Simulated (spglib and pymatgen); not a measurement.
```cif
data_Ca3Ni12O24
_chemical_formula_sum 'Ca3 Ni12 O24'
_space_group_name_H-M_alt 'R-3m :H'
_space_group_IT_number 166
_space_group_name_Hall '-R 3 2"'
_cell_length_a 5.66563
_cell_length_b 5.66563
_cell_length_c 16.66565
_cell_angle_alpha 90.000
_cell_angle_beta 90.000
_cell_angle_gamma 120.000
loop_
_atom_site_label
_atom_site_type_symbol
_atom_site_symmetry_multiplicity
_atom_site_Wyckoff_symbol
_atom_site_fract_x
_atom_site_fract_y
_atom_site_fract_z
_atom_site_occupancy
Ca1 Ca 3 b 0.00000 0.00000 0.50000 1
Ni1 Ni 3 a 0.00000 0.00000 0.00000 1
Ni2 Ni 9 e 0.00000 0.50000 0.00000 1
O1 O 6 c 0.00000 0.00000 0.27617 1
O2 O 18 h 0.17618 0.35235 0.05924 1
```

**Question.** Do the factor-group analysis of the Γ-point phonons.

**Answer.** Point group -3m, 13 atoms in the primitive cell, 39 modes. Γ = 3A1g + A2g + 4Eg + 2A1u + 7A2u + 9Eu. Acoustic: A2u + Eu. IR active: 6A2u + 8Eu. Raman active: 3A1g + 4Eg. Silent: A2g + 2A1u. (Labels as in phonopy's character tables, standard setting.)

Structure: Materials Project mp-18718, relaxed with DFT. (spglib and pymatgen; tolerance 0.01 Å.)
